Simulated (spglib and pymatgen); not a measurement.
Tm4(Al8Pd3)3 in P-1

Space group P-1 (No. 2); a = 7.4796 Å, b = 7.4799 Å, c = 13.0418 Å, α = 79.05°, β = 84.53°, γ = 60.14°

```json
[
 {"atom": "Tm", "site": "2i", "symmetry": "1", "x": "0.1683", "y": "0.4378", "z": "0.1917"},
 {"atom": "Tm", "site": "2i", "symmetry": "1", "x": "0.4984", "y": "0.7679", "z": "0.1917"},
 {"atom": "Al", "site": "2i", "symmetry": "1", "x": "0.8336", "y": "0.4823", "z": "0.0555"},
 {"atom": "Al", "site": "2i", "symmetry": "1", "x": "0.8330", "y": "0.0209", "z": "0.4382"},
 {"atom": "Al", "site": "2i", "symmetry": "1", "x": "0.1667", "y": "0.3538", "z": "0.4401"},
 {"atom": "Al", "site": "2i", "symmetry": "1", "x": "0.1653", "y": "0.6169", "z": "0.6718"},
 {"atom": "Al", "site": "2i", "symmetry": "1", "x": "0.5068", "y": "0.0568", "z": "0.3280"},
 {"atom": "Al", "site": "2i", "symmetry": "1", "x": "0.1596", "y": "0.7313", "z": "0.3293"},
 {"atom": "Al", "site": "2i", "symmetry": "1", "x": "0.4994", "y": "0.1478", "z": "0.0555"},
 {"atom": "Al", "site": "2i", "symmetry": "1", "x": "0.1676", "y": "0.8172", "z": "0.0457"},
 {"atom": "Al", "site": "2i", "symmetry": "1", "x": "0.4998", "y": "0.3133", "z": "0.5598"},
 {"atom": "Al", "site": "2i", "symmetry": "1", "x": "0.1639", "y": "0.1029", "z": "0.8165"},
 {"atom": "Al", "site": "2i", "symmetry": "1", "x": "0.6302", "y": "0.3082", "z": "0.1849"},
 {"atom": "Al", "site": "2i", "symmetry": "1", "x": "0.0421", "y": "0.1031", "z": "0.1836"},
 {"atom": "Pd", "site": "2i", "symmetry": "1", "x": "0.4917", "y": "0.3883", "z": "0.3611"},
 {"atom": "Pd", "site": "2i", "symmetry": "1", "x": "0.1717", "y": "0.1718", "z": "0.0001"},
 {"atom": "Pd", "site": "2i", "symmetry": "1", "x": "0.1668", "y": "0.2953", "z": "0.6389"},
 {"atom": "Pd", "site": "2i", "symmetry": "1", "x": "0.1752", "y": "0.0467", "z": "0.3618"},
 {"atom": "Pd", "site": "1e", "symmetry": "-1", "x": "0.5000", "y": "0.5000", "z": "0.0000"}
]
```

### Question
Do the factor-group analysis of the Γ-point phonons.

### Answer
Point group -1, 37 atoms in the primitive cell, 111 modes. Γ = 54Ag + 57Au. Acoustic: 3Au. IR active: 54Au. Raman active: 54Ag. Silent: none. (Labels as in phonopy's character tables, standard setting.)

### Question
State what symmetry allows for the dielectric, piezoelectric and elastic tensors.

### Answer
| Item | Value |
|---|---|
| Point group | -1 |
| Centre of inversion | yes |
| Chiral (Sohncke) group | no |
| Spontaneous polarisation | forbidden |
| Dielectric tensor | 6 independent; non-zero ε11, ε22, ε33, ε23, ε13, ε12 |
| Piezoelectric tensor | all zero |
| Elastic tensor | 21 independent; non-zero C11, C12, C13, C14, C15, C16, C22, C23, C24, C25, C26, C33, C34, C35, C36, C44, C45, C46, C55, C56, C66 |

(Cartesian frame: a along x, b in the xy plane; Voigt indices.)

Coordinates from mp-1208006 of the Materials Project (computed, not measured). By spglib and pymatgen, symprec 0.01 Å.
